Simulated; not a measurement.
DFT, PBE, plane waves, the program's default PAW files: unreconstructed Si(100) slab of 8 layers, 1x1, O adatom, atoms displaced (Si8O), unrelaxed, 9 atoms. Basis and mesh were picked for this test and aren't claimed converged.

| Quantity | Result |
|---|---|
| cell | 3.84, 3.84, 31.10 Å; 90, 90, 90° |
| distance to the nearest atom | 1.97 to 2.35 Å |
| task | single point |
| k mesh | 6×6×1 |
| hamiltonian.xc | pbe |
| kind of files | paw |
| scf.occupations.method | fermi_dirac |
| scf.occupations.width | 0.1 eV |
| scf.initial_density.chi_scale | 0.1 |
| output.forces | true |
| binding of workers (--pin) | off |
| k-point pools (--kpoint-pools) | 1 |
| memory maximum (--max-ram) | 8GiB |
| accuracy | medium (default) |
| basis.precision | auto (default) |
| basis.xc_grid | 2 (default) |
| scf.eigensolver.kind | auto (default) |
| scf.convergence.dr2_threshold | 1e-07 (default) |
| scf.lower_state_search | light (default) |
| k-points after symmetry | 20 |
| bands at the start | 28 |
| electrons | 38 |
| plane waves at Γ | 8983 |
| cutoff (eV) | 420 |
| FFT grid | 27×27×216 |
| symmetry operations | 1 |

Settings of this run: scf.mixing.algorithm = broyden, scf.mixing.preconditioner = kerker; 4 threads.

| iteration | dr2 (eV) | Hψ |
|---|---|---|
| 1 | 4.96e3 | 6563 |
| 2 | 2.71e2 | 9863 |
| 3 | 1.17e3 | 4890 |
| 4 | 3.37e2 | 3767 |
| 5 | 4.44e1 | 2472 |
| 6 | 9.01e0 | 2379 |
| 7 | 1.11e2 | 1696 |
| 8 | 3.35e1 | 1247 |
| 9 | 1.98e1 | 1487 |
| 10 | 7.63e0 | 1402 |
| 11 | 1.44e2 | 1564 |
| 12 | 2.46e0 | 1496 |
| 13 | 4.67e0 | 1050 |
| 14 | 1.49e1 | 595 |
| … | … | … |
| 28 | 3.14e-2 | 562 |
| 29 | 4.50e-2 | 557 |
| 30 | 3.63e-2 | 569 |
| 31 | 2.44e-2 | 553 |
| 32 | 1.85e-2 | 561 |
| 33 | 2.40e-2 | 572 |
| 34 | 8.91e-3 | 630 |
| 35 | 3.00e-3 | 552 |
| … | … | … |
| 48 | 1.68e-5 | 573 |
| 49 | 3.49e-6 | 556 |
| 50 | 3.37e-6 | 651 |
| 51 | 6.61e-7 | 605 |
| 52 | 3.41e-7 | 706 |
| 53 | 1.99e-7 | 677 |
| 54 | 3.09e-7 | 698 |
| 55 | 2.00e-8 | 2180 |

It converged after 55 SCF iterations (all cycles of the run, searches included).

Q: The cycle is slow. Which setting should be changed?

A: This is not unique; one that fits is scf.mixing.q_tf = 0.5 1/Å (27 SCF iterations (all cycles of the run, searches included)), all else kept. The other changes of this size gave: scf.mixing.preconditioner = auto (default) (45); scf.mixing.q_tf = 1.5 1/Å (46); scf.mixing.preconditioner = none (50); scf.mixing.algorithm = auto (default) (54). With more settings changed, the fewest of all runs of this system: scf.mixing.algorithm = auto (default), scf.mixing.preconditioner = auto (default), scf.mixing.ndim = 4 (20). The first change moves the result by: energy under 0.001 meV/atom, forces (largest component) 0.071 meV/Å. Counts are of single runs.

Keys are those of the program.
